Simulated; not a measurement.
Output of an unnamed-code run (abridged):

```
WARN dft: RAYON_NUM_THREADS=1 ignored (pool sized by the plan → 1); use --threads N
basis.fft_grid_basis auto: the FFT boxes are laid along the combinations [[1, 0, -1], [0, 1, -1], [0, 0, 1]] of the cell's own vectors, 4.137, 4.137 and 9.185 …
Pseudopotentials: kind: paw
Pseudopotential: Sr, paw, valence charge 10
Pseudopotential: B, paw, valence charge 3
Pseudopotential: Br, paw, valence charge 7
Pseudopotential: N, paw, valence charge 5
Crystal: 6 atoms, lattice volume = 131.441 Å³
Basis set: ecut = 420.4159175005146 eV, 2531 PW (Γ), FFT grids on a1−a3, a2−a3, a3, exchange–correlation on 60×60×128 points (8 copies of the dense FFT grid, shifted against one another)
Bands: 26, of which v1, the nominal top of the filled ones, is band 20 counted from 1 (19 counted from 0)
Symmetry: 6 space group operations
Space group: R3m (ITA 160), of the structure as read, at distance tolerance 5.1e-5 Å
k-points: 19 of 125 (time reversal used)
PAW frozen core: Sr, regenerated for the run's functional, and the local potential with it
PAW frozen core: B, regenerated for the run's functional, and the local potential with it
PAW frozen core: Br, regenerated for the run's functional, and the local potential with it
PAW frozen core: N, regenerated for the run's functional, and the local potential with it
Initial density: superposition of atomic densities (neutral atoms: chi_scale 0, normalization atom), corrected by the library's trained network
Initial wavefunctions: pseudopotential atomic-orbital guess
Eigensolver: davidson
Functional: x = pbesol(κ = 0.804, μ = 0.12345679012345678), c = pbesol(β = 0.046)
SCF iter   1: F=—  HF=-10639.107657 eV  |F-HF|=—  |Δ(HF+E_count)|=         —  Δρ=7.09e-3  dr2=7.91e-2  ethr=1.77e-3  ⟨swp⟩=6.0  Hψ=2455  notcnv=0  defer=69
all-band conjugate gradients solve this SCF's bands
preconditioner: auto → Resta (q_TF=auto, 2.238 Å⁻¹)
SCF iter   2: F=—  HF=-10639.091469 eV  |F-HF|=—  |Δ(HF+E_count)|=   1.62e-2  Δρ=2.03e-3  dr2=4.68e-3  ethr=1.98e-4  ⟨swp⟩=2.9  Hψ=912  notcnv=0  defer=76
SCF iter   3: F=—  HF=-10639.091079 eV  |F-HF|=—  |Δ(HF+E_count)|=   3.90e-4  Δρ=7.37e-4  dr2=8.12e-4  ethr=1.17e-5  ⟨swp⟩=2.4  Hψ=719  notcnv=0  defer=76
SCF iter   4: F=—  HF=-10639.091283 eV  |F-HF|=—  |Δ(HF+E_count)|=   2.03e-4  Δρ=2.15e-4  dr2=7.88e-5  ethr=2.03e-6  ⟨swp⟩=3.0  Hψ=844  notcnv=0  defer=76
SCF iter   5: F=—  HF=-10639.091318 eV  |F-HF|=—  |Δ(HF+E_count)|=   3.50e-5  Δρ=5.16e-5  dr2=4.41e-6  ethr=1.97e-7  ⟨swp⟩=2.0  Hψ=632  notcnv=0  defer=75
SCF iter   6: F=—  HF=-10639.091322 eV  |F-HF|=—  |Δ(HF+E_count)|=   4.11e-6  Δρ=4.38e-5  dr2=3.29e-6  ethr=1.10e-8  ⟨swp⟩=2.0  Hψ=691  notcnv=0  defer=75
SCF iter   7: F=—  HF=-10639.091322 eV  |F-HF|=—  |Δ(HF+E_count)|=   4.38e-7  Δρ=1.07e-5  dr2=1.47e-7  ethr=8.23e-9  ⟨swp⟩=2.0  Hψ=672  notcnv=0  defer=75
SCF iter   8: F=-10639.091322 eV  HF=-10639.091322 eV  |F-HF|=9.39e-9  |Δ(HF+E_count)|=   7.35e-8  Δρ=2.31e-6  dr2=7.85e-9  ethr=2.50e-10  ⟨swp⟩=16.4  Hψ=3812  notcnv=0
SCF 1 converged in 8 iterations: F = -10639.091322 eV  dr2 = 7.85e-9
SCF converged after 8 iterations
Free energy (F): -10639.091322 eV
Harris-Foulkes:  -10639.091322 eV  (|F-HF|=9.39e-9)
Internal energy: -10639.091322 eV  (E = F + TS)
E sigma→0 (E₀):  -10639.091322 eV
Fermi energy:    5.147305 eV
--- Per-component energies (eV) ---
  E_band       = -237.661350
  E_kinetic    = 932.476457
  E_local      = -2204.638390  (includes V_loc(G=0)·N_el)
  E_nonlocal   = 582.117172
  E_hartree    = 602.636459
  E_xc         = -755.944199
  E_vxc        = -616.865260  (∫ρ·V_xc dr)
  E_paw        = -7812.336384  (= ΣΔE_a)
  E_vpaw       = -136.024949  (= ΣTr[D̂ρ^β])
  E_aug_tail   = 0.000182  (compensation charges beyond the density's cutoff)
  E_ewald      = -1983.834492
  E_core_change = 0.431874  (= ΣΔE_core)
  E_smearing   = -0.000000  (= −TS)
  E_closure    = -0.000000  (closes the sum)
  Σ components = -10639.091322   (vs F -10639.091322, Δ=0.00e0)
--- Forces (eV/Å), atoms counted from 1 ---
  atom   1  Sr    -0.00000000    -0.00000001    -0.30695476
  atom   2  Sr     0.00000000     0.00000000     0.14111534
  atom   3  B     -0.00000000     0.00000000     0.07652468
  atom   4  Br    -0.00000000     0.00000000     0.04073346
  atom   5  N     -0.00000000    -0.00000001    -0.32861596
  atom   6  N      0.00000000     0.00000001     0.37720092
  max |Σ_I F_I| component: 3.69e-6 eV/Å
--- Stress (GPa, compression-positive) ---
       -2.126515       0.000000      -0.000000
        0.000000      -2.126515       0.000000
       -0.000000       0.000000      -0.683892
  P = ⅓ Tr σ = -1.6456 GPa (-16.456 kbar)
  The stress holds the Pulay correction. Without it, at fixed plane waves, as pw.x and ABINIT print it: P = -1.8068 GPa
--- Band table (eV; the first three rows and the last of 19) ---
  k-point 0: bands = ["-28.3140", "-28.2889", "-10.9414", "-10.6050", "-10.2516", "-10.2516", "-10.2282", "-10.2282", "-9.6267", "-8.0777", "-7.6123", "1.2598", "1.5054", "2.5852", "2.5852", "3.0108", "3.1902", "3.1902", "4.7242", "4.7242", [...]
  k-point 1: bands = ["-28.3071", "-28.2819", "-10.8327", "-10.6073", "-10.5430", "-10.4053", "-10.2770", "-10.2542", "-9.4976", "-7.9909", "-7.4893", "1.4144", "1.5731", "2.2515", "2.5551", "2.7161", "2.9028", "3.1115", "4.7694", "4.8843", [...]
  k-point 2: bands = ["-28.2959", "-28.2705", "-10.8670", "-10.8131", "-10.5523", "-10.4850", "-10.3176", "-10.2957", "-9.5178", "-7.8483", "-7.3281", "1.1828", "1.7298", "2.0717", "2.3684", "2.4357", "2.8740", "3.0679", "4.7496", "5.1411", [...]
  k-point 18: bands = ["-28.3071", "-28.2819", "-10.7927", "-10.6850", "-10.5114", "-10.4044", "-10.2775", "-10.2537", "-9.4890", "-7.9986", "-7.4848", "1.2024", "1.9567", "2.0736", "2.5906", "2.7458", "2.9494", "3.0485", "4.6426", "4.9325", [...]
```

The structure:

```xyz
6
Lattice="2.0684 1.1942 8.8691 -2.0684 1.1942 8.8691 0.0000 -2.3884 8.8691" Properties=species:S:1:pos:R:3 pbc="T T T"
Sr     0.0000     0.0000     6.6443
Sr     0.0000     0.0000    20.0131
B      0.0000     0.0000    13.3037
Br     0.0000     0.0000     0.0000
N      0.0000     0.0000    11.9580
N      0.0000     0.0000    14.6495
```

Question: Write an input that gives this output.

Answer: Other spellings and defaults could give the same log, and not every line can be read from it. The input that was run (DFT, PBEsol, plane waves, default PAW files made with PBE):

Input for the unnamed code:
```yaml
crystal:
  lattice:
    - [2.06837600, 1.19417800, 8.86913600]
    - [-2.06837600, 1.19417800, 8.86913600]
    - [0.00000000, -2.38835500, 8.86913600]
  atoms:
    - { symbol: Sr, position: [0.24971800, 0.24971800, 0.24971800] }
    - { symbol: Sr, position: [0.75216100, 0.75216100, 0.75216100] }
    - { symbol: B, position: [0.50000000, 0.50000000, 0.50000000] }
    - { symbol: Br, position: [0.00000000, 0.00000000, 0.00000000] }
    - { symbol: N, position: [0.44942200, 0.44942200, 0.44942200] }
    - { symbol: N, position: [0.55057800, 0.55057800, 0.55057800] }
basis:
  ecutwfc: 30.9 Ry
kpoints:
  mp_grid: { grid: [5, 5, 5] }
hamiltonian:
  xc: pbesol
  pseudopotentials: { kind: paw }
scf:
  occupations: { method: fixed }
output:
  forces: true
  eigenvalues: true
  stress: true
```

The starting cell comes from a database of computed structures (which also holds hypothetical and non-ambient phases and stackings), without a prior relaxation at this level. Its lattice was rescaled by up to half a per cent. One atom was moved a little off its site on purpose. The unnamed code's pressure includes its estimate of the finite-basis (Pulay) stress.

The unnamed code is a program for electronic structure.
